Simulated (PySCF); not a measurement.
Gas-phase reaction: InF₃ + S → InF + SF₂

Method: PySCF energies (xtb for GFN2) plus ideal-gas RRHO corrections (1 bar). † marks an energy on the PBE0/def2-TZVP geometry and frequencies; other levels use their own. MP2 freezes the core. Open shells (unrestricted): S (multiplicity 3); the rest are closed-shell singlets. GFN2 has no spin-polarisation term. Spin-orbit splitting is ignored; it lowers the true energy and changes the entropy of S. B3LYP is the form with VWN-RPA correlation. In: scalar-relativistic def2 core potential, no spin-orbit coupling. MP2 isn't extrapolated to the basis-set limit.

```csv
level,"ΔH°(298 K), kJ"
B3LYP/def2-TZVP†,[?]
GFN2-xTB,-277
MP2/def2-TZVPP†,[?]
PBE/def2-SVP,-77
PBE0/def2-SVP†,-38
r2SCAN/def2-TZVP†,[?]
LDA/def2-TZVP†,-160
ωB97M-V/def2-TZVP†,[?]
ωB97X-V/def2-TZVP†,-54
```

Some entries are withheld; supply them.


- B3LYP/def2-TZVP†, ΔH°(298 K), kJ: -80
- MP2/def2-TZVPP†, ΔH°(298 K), kJ: -32
- r2SCAN/def2-TZVP†, ΔH°(298 K), kJ: -54
- ωB97M-V/def2-TZVP†, ΔH°(298 K), kJ: -71
